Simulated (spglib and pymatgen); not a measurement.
## Ti5Sn3 in P6₃/mcm

Space group P6₃/mcm (No. 193); a = b = 8.0440 Å, c = 5.4258 Å, α = β = 90.00°, γ = 120.00°

| atom | site | symmetry | x | y | z |
|---|---|---|---|---|---|
| Ti | 6g | m2m | 0.2434 | 0.2434 | 0.7500 |
| Ti | 4d | 3.2 | 0.3333 | 0.6667 | 0.0000 |
| Sn | 6g | m2m | 0.3914 | 0.3914 | 0.2500 |

Question: Decompose the zone-centre vibrations into irreducible representations and say which are IR or Raman active.

Answer: Point group 6/mmm, 16 atoms in the primitive cell, 48 modes. Γ = 2A1g + 3A2g + B1g + 2B2g + 3E1g + 5E2g + 3A2u + 3B1u + 2B2u + 5E1u + 3E2u. Acoustic: A2u + E1u. IR active: 2A2u + 4E1u. Raman active: 2A1g + 3E1g + 5E2g. Silent: 3A2g + B1g + 2B2g + 3B1u + 2B2u + 3E2u. (Labels as in phonopy's character tables, standard setting.)

Question: Which tensor components does the point group allow?

Answer: 
| Property | Value |
|---|---|
| Point group | 6/mmm |
| Centre of inversion | yes |
| Chiral (Sohncke) group | no |
| Spontaneous polarisation | forbidden |
| Dielectric tensor | 2 independent; non-zero ε11, ε22, ε33 |
| Piezoelectric tensor | all zero |
| Elastic tensor | 5 independent; non-zero C11, C12, C13, C22, C23, C33, C44, C55, C66 |

(Cartesian frame: a along x, b in the xy plane; Voigt indices.)

The structure is the DFT-relaxed one (GGA, GGA+U or r2SCAN) of Materials Project entry mp-20847. Analysis: spglib and pymatgen, 0.01 Å.
